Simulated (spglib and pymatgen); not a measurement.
Simulated powder pattern, Fe Kα, λ = 1.93735 Å (kinematic, ideal powder, no thermal factors, no anomalous dispersion; the 14 strongest lines at most, above 1 %, up to 2θ = 90°):

```
2θ (°)  I/Imax (%)
------  ----------
12.15           21
26.45           45
29.60           50
33.28           37
35.95           15
40.75           20
43.00           65
43.95          100
52.88           20
57.21           19
61.77           14
66.92           17
73.52           17
81.66           14
```

Problem. To which candidate does the pattern belong?
A. Li2Sm2Si3, Cmcm (No. 63), a = 4.3514 Å, b = 18.3121 Å, c = 6.7664 Å, α = β = γ = 90.00°
B. Sm(MnSi)2, I4/mmm (No. 139), a = b = 3.9262 Å, c = 10.5991 Å, α = β = γ = 90.00°
C. Sm(SiAu)2, I4/mmm (No. 139), a = b = 4.2945 Å, c = 10.1541 Å, α = β = γ = 90.00°
D. Sm(SiNi)2, I4/mmm (No. 139), a = b = 3.9968 Å, c = 9.5447 Å, α = β = γ = 90.00°

Solution. A, Li2Sm2Si3, Cmcm (No. 63), a = 4.3514 Å, b = 18.3121 Å, c = 6.7664 Å, α = β = γ = 90.00°

Other candidates: Sm(SiAu)2, DFT-relaxed, Materials Project mp-13466; Sm(SiNi)2, DFT-relaxed, Materials Project mp-3939; Sm(MnSi)2, DFT-relaxed, Materials Project mp-13473.

Coordinates from mp-1210778 of the Materials Project (computed, not measured). Analysis: spglib and pymatgen, 0.01 Å.
